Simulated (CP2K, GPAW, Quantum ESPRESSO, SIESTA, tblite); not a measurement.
# Running P2_1/m (COD entry) LaCN2Cl, displaced supercell (120 atoms) with CP2K

How do the settings of CP2K change the result for P2_1/m (COD entry) LaCN2Cl, displaced supercell (120 atoms)? A plane-wave run serves as the yardstick.

Program: CP2K 2026.2. Level of theory: the method is named at each step. Results are calculated unless marked as measured.

## 1. Starting point

The cell holds 120 atoms: 24 La, 24 C, 48 N and 24 Cl. Its edges and angles: a = 10.874 Å, b = 12.333 Å, c = 15.100 Å, α = 90.0°, β = 101.0°, γ = 90.0°. It derives from LaCN2Cl (P2_1/m (measured, COD)), repeated 2×3×2. P2_1/m (COD entry) LaCN2Cl (cell 5.33, 4.03, 7.545, 90, 100.8, 90), 2 x 3 x 2 conventional cells, biaxial (x, y) strain +2 %; every coordinate displaced by a Gaussian of 0.03 Å. Then every atom was moved at random, 0.02 Å r.m.s. a Cartesian component.

The yardstick, on the same geometry:

| Item | Value |
| --- | --- |
| method | Kohn-Sham DFT, PBE, SSSP efficiency 1.3.0 pseudopotentials, plane waves (Quantum ESPRESSO 7.5); sssp-pbe-1.3.0-efficiency, cutoffs 60/480 Ry, Γ point |
| r.m.s. force component | 2.121 eV/Å |
| longest force | 15.54 eV/Å |
| pressure | -2.493 GPa |
| gap (highest filled to lowest empty level) | 2.885 eV |
| time | 18 min on 4 MPI ranks of Arm Neoverse V2, shared host |
| CPU time | 74 min |

## 2. PBE, DZVP-MOLOPT-SR, 600/50 Ry, diagonalisation

Method: Kohn-Sham DFT, PBE, GTH-PBE pseudopotentials, Gaussian and plane waves, DZVP-MOLOPT-SR-GTH, diagonalisation.

File input.inp:

```
&GLOBAL
  PROJECT cell
  RUN_TYPE ENERGY_FORCE
  PRINT_LEVEL LOW
&END GLOBAL
&FORCE_EVAL
  METHOD QS
  STRESS_TENSOR ANALYTICAL
  &DFT
    BASIS_SET_FILE_NAME BASIS_MOLOPT
    BASIS_SET_FILE_NAME BASIS_MOLOPT_UCL
    POTENTIAL_FILE_NAME GTH_POTENTIALS
    &MGRID
      CUTOFF 600
      REL_CUTOFF 50
      NGRIDS 5
    &END MGRID
    &QS
      EPS_DEFAULT 1.0E-12
    &END QS
    &SCF
      SCF_GUESS ATOMIC
      EPS_SCF 5.0E-06
      MAX_SCF 200
      ADDED_MOS 15
      &DIAGONALIZATION
        ALGORITHM STANDARD
      &END DIAGONALIZATION
      &SMEAR ON
        METHOD FERMI_DIRAC
        ELECTRONIC_TEMPERATURE [K] 580
      &END SMEAR
      &MIXING
        METHOD BROYDEN_MIXING
        ALPHA 0.3
        NBROYDEN 12
      &END MIXING
      &PRINT
        &RESTART OFF
        &END RESTART
      &END PRINT
    &END SCF
    &XC
      &XC_FUNCTIONAL PBE
      &END XC_FUNCTIONAL
    &END XC
    &PRINT
      &MULLIKEN ON
      &END MULLIKEN
      &HIRSHFELD ON
        SHAPE_FUNCTION DENSITY
      &END HIRSHFELD
      &MO ON
        EIGENVALUES T
        OCCUPATION_NUMBERS T
        MO_INDEX_RANGE 373 396
        &EACH
          QS_SCF 0
        &END EACH
        ADD_LAST NUMERIC
      &END MO
    &END PRINT
  &END DFT
  &SUBSYS
    &CELL
      A 10.87402 0.00000 0.00000
      B 0.00000 12.33333 0.00000
      C -2.87075 0.00000 14.82419
    &END CELL
    &COORD
      SCALED
      La 0.40898 0.08540 0.13260
      La 0.08804 0.24558 0.37019
      C 0.32920 0.08133 0.32116
      C 0.17405 0.25380 0.18008
      N 0.28066 0.24724 0.16997
      N 0.21706 0.08723 0.33337
      N 0.06023 0.25354 0.19035
      N 0.43613 0.08625 0.30657
      Cl 0.37436 0.25161 0.47754
      Cl 0.13041 0.07922 0.02549
      La 0.41564 0.08480 0.63023
      La 0.09081 0.25371 0.87304
      C 0.32305 0.08728 0.82176
      C 0.17318 0.25187 0.67826
      N 0.28773 0.25003 0.67085
      N 0.22059 0.08621 0.83419
      N 0.06257 0.24932 0.69465
      N 0.44030 0.08252 0.81192
      Cl 0.37230 0.25311 0.97941
      Cl 0.12923 0.07952 0.51998
      La 0.40953 0.41728 0.12973
      La 0.08820 0.58020 0.37186
      C 0.32807 0.41710 0.32102
      C 0.17293 0.57682 0.17820
      N 0.27946 0.58407 0.17338
      N 0.21482 0.41417 0.33015
      N 0.06123 0.58451 0.19152
      N 0.43997 0.41339 0.31425
      Cl 0.37040 0.58258 0.47595
      Cl 0.13287 0.41363 0.02329
      La 0.41463 0.41184 0.63212
      La 0.08842 0.58475 0.87133
      C 0.32837 0.41773 0.81684
      C 0.17178 0.58234 0.67727
      N 0.28061 0.58084 0.66612
      N 0.21556 0.41528 0.83343
      N 0.05893 0.58170 0.68903
      N 0.43555 0.41633 0.80640
      Cl 0.37498 0.58477 0.98108
      Cl 0.12442 0.41476 0.52373
      La 0.40913 0.75038 0.13329
      La 0.08959 0.91978 0.36724
      C 0.32387 0.74403 0.32349
      C 0.17311 0.91996 0.18429
      N 0.28966 0.91894 0.16963
      N 0.22433 0.74720 0.32948
      N 0.06174 0.91774 0.19189
      N 0.43844 0.75122 0.30456
      Cl 0.37849 0.91602 0.47948
      Cl 0.13125 0.74962 0.01897
      La 0.41294 0.74990 0.63473
      La 0.08250 0.91468 0.86705
      C 0.31982 0.75025 0.81688
      C 0.17710 0.91428 0.68198
      N 0.28508 0.91617 0.67131
      N 0.22195 0.75158 0.83566
[... 60 atom lines left out ...]
      N 0.56228 0.91135 0.69381
      N 0.93804 0.75216 0.80964
      Cl 0.87378 0.91361 0.97716
      Cl 0.62879 0.74653 0.52188
    &END COORD
    &KIND La
      BASIS_SET DZVP-MOLOPT-SR-GTH-q11
      POTENTIAL GTH-PBE-q11
    &END KIND
    &KIND C
      BASIS_SET DZVP-MOLOPT-SR-GTH-q4
      POTENTIAL GTH-PBE-q4
    &END KIND
    &KIND N
      BASIS_SET DZVP-MOLOPT-SR-GTH-q5
      POTENTIAL GTH-PBE-q5
    &END KIND
    &KIND Cl
      BASIS_SET DZVP-MOLOPT-SR-GTH-q7
      POTENTIAL GTH-PBE-q7
    &END KIND
  &END SUBSYS
  &PRINT
    &FORCES ON
    &END FORCES
    &STRESS_TENSOR ON
    &END STRESS_TENSOR
  &END PRINT
&END FORCE_EVAL
```

Run with:

```console
> OMP_NUM_THREADS=1 mpirun -np 4 cp2k.psmp -i input.inp > output.txt
```

Numbers of over 12 decimals in the logs are rounded to 6 here.

What it wrote:

```text
CP2K| version string:                                       CP2K version 2026.2
 CP2K| Input file name                                                 input.inp
 GLOBAL| Basis set file name                                        BASIS_MOLOPT
 GLOBAL| Potential file name                                      GTH_POTENTIALS
 GLOBAL| Run type                                                   ENERGY_FORCE
 GLOBAL| Total number of message passing processes                             4
 GLOBAL| Number of threads for this process                                    1
 TOTAL NUMBERS AND MAXIMUM NUMBERS
  Total number of            - Atomic kinds:                                   4
                             - Atoms:                                        120
                             - Shell sets:                                   120
                             - Shells:                                       672
                             - Primitive Cartesian functions:                624
                             - Cartesian basis functions:                   2088
                             - Spherical basis functions:                   1872
  Maximum angular momentum of- Orbital basis functions:                        3
                             - Local part of the GTH pseudopotential:          2
                             - Non-local part of the GTH pseudopotential:      3
 SCF PARAMETERS         Density guess:                                    ATOMIC
                        max_scf:                                             200
                        eps_scf:                                        5.00E-06
                        added MOs                                        15    0
                        Mixing method:                            BROYDEN_MIXING
                                                charge density mixing in g-space
                        Smear method:                                FERMI_DIRAC
                        Electronic temperature [K]:                        580.0
                        Electronic temperature [a.u.]:                  1.84E-03
                        Accuracy threshold:                             1.00E-10
 Extrapolation method: initial_guess
 Number of electrons:                                                        768
 Number of occupied orbitals:                                                384
 Number of molecular orbitals:                                               399
 Number of orbital functions:                                               1872
 Number of independent orbital functions:                                   1872
 SCF WAVEFUNCTION OPTIMIZATION
  Step     Update method      Convergence         Total energy    Change
     1 NoMix/Diag. 0.30E+00     1.28766247     -1738.8053732807 -1.74E+03
     2 Broy./Diag. 0.30E+00     0.35285615     -1680.8822032386  5.79E+01
     3 Broy./Diag. 0.30E+00     0.08231801     -1724.2359233873 -4.34E+01
     4 Broy./Diag. 0.30E+00     0.02182352     -1736.2418885933 -1.20E+01
[...]
13 Broy./Diag. 0.30E+00     0.00000838     -1738.8471953976 -6.63E-04
    14 Broy./Diag. 0.30E+00     0.00000500     -1738.8469530108  2.42E-04
  *** SCF run converged in    14 steps ***
  Electronic density on regular grids:       -767.9999999997        0.0000000003
  Core density on regular grids:              767.9999999993       -0.0000000007
  Total charge density on r-space grids:       -0.0000000003
  Total charge density g-space grids:          -0.0000000003
  Overlap energy of the core charge distribution:               8.71077e-05
  Self energy of the core charge distribution:              -3853.221397
  Core Hamiltonian energy:                                    935.685250
  Hartree energy:                                            1517.162230
  Exchange-correlation energy:                               -338.473124
  Electronic entropic energy:                                  -1e-14
  Fermi energy:                                                 0.261327
  Total energy:                                             -1738.846953
  Total energy (extrapolated to T->0):                      -1738.846953
 MO| EIGENVALUES AND OCCUPATION NUMBERS
 MO|
 MO|  Index      Eigenvalue [a.u.]        Eigenvalue [eV]             Occupation
 MO|    373               0.186493               5.074741               2.000000
 MO|    374               0.187258               5.095557               2.000000
 MO|    375               0.189213               5.148751               2.000000
[...]
MO|    395               0.338893               9.221747               0.000000
 MO|    396               0.340052               9.253287               0.000000
 MO| Sum:                                                             768.000000
 MO| E(Fermi):            0.261327 a.u.          7.111079 eV
 !-----------------------------------------------------------------------------!
                     Mulliken Population Analysis
 #  Atom  Element  Kind  Atomic population                           Net charge
       1     La       1          9.987653                              1.012347
       2     La       1          9.952889                              1.047111
       3     C        2          3.687991                              0.312009
[...]
119     Cl       4          7.349002                             -0.349002
     120     Cl       4          7.351321                             -0.351321
 # Total charge                            768.000000                 -0.000000
 !-----------------------------------------------------------------------------!
 !-----------------------------------------------------------------------------!
                           Hirshfeld Charges
  #Atom  Element  Kind  Ref Charge     Population                    Net charge
      1       La     1      11.000         10.529                         0.471
      2       La     1      11.000         10.526                         0.474
      3       C      2       4.000          3.864                         0.136
[...]
119       Cl     4       7.000          7.074                        -0.074
    120       Cl     4       7.000          7.080                        -0.080
  Total Charge                                                            0.001
 !-----------------------------------------------------------------------------!
 ENERGY| Total FORCE_EVAL ( QS ) energy [hartree]          -1738.846613
 FORCES| Atomic forces [hartree/bohr]
 FORCES|   Atom     x               y               z               |f|
 FORCES|      1  7.54375106E-03 -7.08000138E-03 -6.58995713E-03   1.22663008E-02
 FORCES|      2  1.52386109E-04  2.04617013E-02 -7.68262418E-03   2.18569704E-02
 FORCES|      3 -8.51444162E-02  1.76734092E-02  1.18958956E-02   8.77692050E-02
[...]
FORCES|    119  1.62102661E-03  2.88267758E-03  4.40935419E-03   5.51180204E-03
 FORCES|    120 -3.86824833E-04  1.87243649E-03  7.07497965E-05   1.91328445E-03
 FORCES| Sum    -6.50747917E-04 -2.48708857E-04 -4.54603833E-04
 FORCES| Total atomic force                                       8.31861522E-04
 STRESS| Analytical stress tensor [bar]
 STRESS|                        x                   y                   z
 STRESS|      x       -4.13279204718E+04   2.97149745765E+02   3.42674890792E+03
 STRESS|      y        2.97149745765E+02  -1.34898525777E+04  -1.94928150398E+02
 STRESS|      z        3.42674890792E+03  -1.94928150398E+02   6.24921821955E+03
 STRESS| 1/3 Trace                                            -1.61895182767E+04
```

Banners, paths, timers and routine set-up lines are dropped from the logs unmarked, and long logs keep their key lines alone; longer cuts are marked.

Against the reference:

```
r.m.s. force component                           : 2.174 eV/Å
r.m.s. difference of force components            : 120.2 meV/Å
longest difference of force vectors              : 475.7 meV/Å
force difference over r.m.s. force               : 5.668 %
slope of forces against the reference's          : 1.024
correlation of force components                  : 0.9987
gap (highest filled to lowest empty level) : 3.156 eV
gap difference                                   : 0.271 eV
pressure                                         : -1.619 GPa
pressure difference                              : 0.8743 GPa
```

Length of the force difference by element (eV/Å):

| element | atoms | mean | most |
| --- | --- | --- | --- |
| C | 24 | 0.18 | 0.35 |
| Cl | 24 | 0.020 | 0.034 |
| La | 24 | 0.044 | 0.079 |
| N | 48 | 0.27 | 0.48 |

Levels nearest the highest filled one (eV from it): -0.42, -0.40, -0.35, -0.33, -0.26, -0.26, -0.24, -0.19, -0.16, -0.12, -0.06, 0.00, 3.16, 3.36, 3.38, 3.43, 3.52, 3.56, 3.60, 3.64, 3.68, 3.69, 3.73, 3.76.

A closer look about N48, whose charge lies farthest from its element's mean: 11 atoms, nearest first, numbered in the order of the input, with positions taken from that point.

| atom | x | y | z | distance (Å) | bonds | Hirshfeld charge (e) | Fx | Fy | Fz (eV/Å) |
| --- | --- | --- | --- | --- | --- | --- | --- | --- | --- |
| N48 | 0.00 | 0.00 | 0.00 | 0.00 | 4 | -0.31 | -2.46 | -0.64 | 1.30 |
| C43 | -1.30 | -0.09 | 0.28 | 1.33 | 2 | 0.12 | 15.63 | 0.56 | -2.51 |
| N46 | -2.40 | -0.05 | 0.37 | 2.43 | 3 | -0.24 | -13.24 | 0.28 | 1.63 |
| La41 | 0.17 | -0.01 | -2.54 | 2.54 | 9 | 0.48 | 0.25 | 0.34 | 0.45 |
| La102 | 1.39 | 2.07 | 0.97 | 2.67 | 9 | 0.48 | 0.24 | -1.12 | -0.70 |
| La82 | 1.41 | -2.06 | 0.97 | 2.68 | 9 | 0.49 | 0.02 | 0.52 | -0.48 |
| N106 | 2.91 | -0.01 | 0.35 | 2.93 | 3 | -0.28 | 4.62 | 0.21 | -0.50 |
| N107 | 1.63 | 2.07 | -1.61 | 3.09 | 4 | -0.29 | 4.82 | -0.30 | -0.92 |
| N45 | -1.23 | 2.07 | -2.00 | 3.13 | 3 | -0.27 | -5.92 | 0.07 | 1.26 |
| N25 | -1.35 | -2.06 | -1.94 | 3.14 | 3 | -0.26 | 4.35 | -0.45 | -0.75 |
| N87 | 1.68 | -2.06 | -1.68 | 3.14 | 4 | -0.28 | -5.80 | -0.12 | 0.79 |

Forces lie 5.7 % from the reference's.

## 3. PBE, TZVP-MOLOPT (SR for La), 600/50 Ry, diagonalisation

Method: Kohn-Sham DFT, PBE, GTH-PBE pseudopotentials, Gaussian and plane waves, TZVP-MOLOPT-GTH, diagonalisation.

Edit input.inp of step 2 so:

```diff
@@ -74,3 +74,3 @@
     &KIND La
-      BASIS_SET DZVP-MOLOPT-SR-GTH-q11
+      BASIS_SET TZVP-MOLOPT-SR-GTH-q11
       POTENTIAL GTH-PBE-q11
@@ -78,3 +78,3 @@
     &KIND C
-      BASIS_SET DZVP-MOLOPT-SR-GTH-q4
+      BASIS_SET TZVP-MOLOPT-GTH-q4
       POTENTIAL GTH-PBE-q4
@@ -82,3 +82,3 @@
     &KIND N
-      BASIS_SET DZVP-MOLOPT-SR-GTH-q5
+      BASIS_SET TZVP-MOLOPT-GTH-q5
       POTENTIAL GTH-PBE-q5
@@ -86,3 +86,3 @@
     &KIND Cl
-      BASIS_SET DZVP-MOLOPT-SR-GTH-q7
+      BASIS_SET TZVP-MOLOPT-GTH-q7
       POTENTIAL GTH-PBE-q7
```

What it wrote:

```text
CP2K| version string:                                       CP2K version 2026.2
 CP2K| Input file name                                                 input.inp
 GLOBAL| Basis set file name                                        BASIS_MOLOPT
 GLOBAL| Potential file name                                      GTH_POTENTIALS
 GLOBAL| Run type                                                   ENERGY_FORCE
 GLOBAL| Total number of message passing processes                             4
 GLOBAL| Number of threads for this process                                    1
[... lines left out ...]
                        Smear method:                                FERMI_DIRAC
[... lines left out ...]
 Number of electrons:                                                        768
[... lines left out ...]
  Step     Update method    Convergence         Total energy    Change
[... lines left out ...]
  *** SCF run converged in    15 steps ***
[... lines left out ...]
  Fermi energy:                                                 0.260671
  Total energy:                                             -1739.057413
  Total energy (extrapolated to T->0):                      -1739.057413
[... lines left out ...]
 MO| E(Fermi):            0.260671 a.u.          7.093229 eV
[... lines left out ...]
    120       Cl     4       7.000          7.083                        -0.083
  Total Charge                                                            0.001
 !-----------------------------------------------------------------------------!
 ENERGY| Total FORCE_EVAL ( QS ) energy [hartree]          -1739.057401
 FORCES| Atomic forces [hartree/bohr]
 FORCES|   Atom     x               y               z               |f|
 FORCES|      1  7.76503916E-03 -6.99977635E-03 -7.31291569E-03   1.27581910E-02
 FORCES|      2 -1.89540048E-04  2.02440979E-02 -6.84752638E-03   2.13716645E-02
 FORCES|      3 -8.39701331E-02  1.80107189E-02  1.16387454E-02   8.66650428E-02
[...]
FORCES|    119  1.63148292E-03  2.82182894E-03  4.35682750E-03   5.44117643E-03
 FORCES|    120 -4.19699617E-04  1.85019879E-03 -9.93651170E-06   1.89723011E-03
 FORCES| Sum    -7.64798866E-04 -2.92649086E-04 -4.95815457E-04
 FORCES| Total atomic force                                       9.57284577E-04
 STRESS| Analytical stress tensor [bar]
 STRESS|                        x                   y                   z
 STRESS|      x       -4.92049963593E+04   3.01218982708E+02   4.57459391140E+03
 STRESS|      y        3.01218982708E+02  -1.19027136569E+04  -1.95010651767E+02
 STRESS|      z        4.57459391140E+03  -1.95010651767E+02   6.15050756172E+03
 STRESS| 1/3 Trace                                            -1.83190674848E+04
```

Hardware: 4 MPI ranks.

Numbers from this run, and their distance from the reference:

- r.m.s. force component: 2.124 eV/Å
- r.m.s. difference of force components: 45.81 meV/Å
- longest difference of force vectors: 185.4 meV/Å
- force difference over r.m.s. force: 2.159 %
- slope of forces against the reference's: 1.001
- correlation of force components: 0.9998
- gap (highest filled to lowest empty level): 3.179 eV
- gap difference: 0.2944 eV
- pressure: -1.832 GPa
- pressure difference: 0.6614 GPa

Against the first run (5.7 %), the force difference from the reference is 2.2 %, with 2472 basis functions against 1872: the larger basis brings the forces nearer.

[end of part 1 of 2]

[Also dropped from logs without a mark: logging warnings of Python, and SIESTA's first energy breakdown and zero terms.]

[Logs are printed without paths, hosts, clocks, repeated set-up lines and the standing remarks that a program may print on its own settings, such as how far it seeks lower states.]

[Hosts, paths, dates, database ids (printed as entryN), source tags and the programs' standing remarks are cut or masked in the printed files.]
